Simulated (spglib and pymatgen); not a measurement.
**SmEuS2 in P4/mmm**

Space group P4/mmm (No. 123); a = b = 4.064 Å, c = 5.736 Å, α = β = γ = 90.00°

```tsv
atom	site	symmetry	x	y	z
Sm	1d	4/mmm	0.5000	0.5000	0.5000
Eu	1a	4/mmm	0.0000	0.0000	0.0000
S	1b	4/mmm	0.0000	0.0000	0.5000
S	1c	4/mmm	0.5000	0.5000	0.0000
```

In a 2×2×2 supercell of the conventional cell, repeated periodically, the S atom at (0.0000, 0.0000, 0.5000) of the first cell is replaced by Sc; no atom relaxes.

Question: What space group results, and how do the sites split?

Answer: Tetragonal, point group 4/mmm (order 16, from 16), Pearson symbol tP32. (No energy is implied.) Sites in one of the equivalent settings:

Space group P4/mmm (No. 123); a = b = 8.128 Å, c = 11.473 Å, α = β = γ = 90.00°

```json
[
 {"atom": "Sm", "site": "4j", "symmetry": "m.2m", "x": "0.2500", "y": "0.2500", "z": "0.0000"},
 {"atom": "Sm", "site": "4k", "symmetry": "m.2m", "x": "0.2500", "y": "0.2500", "z": "0.5000"},
 {"atom": "Eu", "site": "2g", "symmetry": "4mm", "x": "0.0000", "y": "0.0000", "z": "0.2500"},
 {"atom": "Eu", "site": "4i", "symmetry": "2mm.", "x": "0.0000", "y": "0.5000", "z": "0.2500"},
 {"atom": "Eu", "site": "2h", "symmetry": "4mm", "x": "0.5000", "y": "0.5000", "z": "0.2500"},
 {"atom": "Sc", "site": "1a", "symmetry": "4/mmm", "x": "0.0000", "y": "0.0000", "z": "0.0000"},
 {"atom": "S", "site": "1b", "symmetry": "4/mmm", "x": "0.0000", "y": "0.0000", "z": "0.5000"},
 {"atom": "S", "site": "2f", "symmetry": "mmm.", "x": "0.0000", "y": "0.5000", "z": "0.0000"},
 {"atom": "S", "site": "2e", "symmetry": "mmm.", "x": "0.0000", "y": "0.5000", "z": "0.5000"},
 {"atom": "S", "site": "1c", "symmetry": "4/mmm", "x": "0.5000", "y": "0.5000", "z": "0.0000"},
 {"atom": "S", "site": "1d", "symmetry": "4/mmm", "x": "0.5000", "y": "0.5000", "z": "0.5000"},
 {"atom": "S", "site": "8r", "symmetry": "..m", "x": "0.2500", "y": "0.2500", "z": "0.2500"}
]
```

Coordinates from mp-1219053 of the Materials Project (computed, not measured). Analysis: spglib and pymatgen, 0.01 Å.
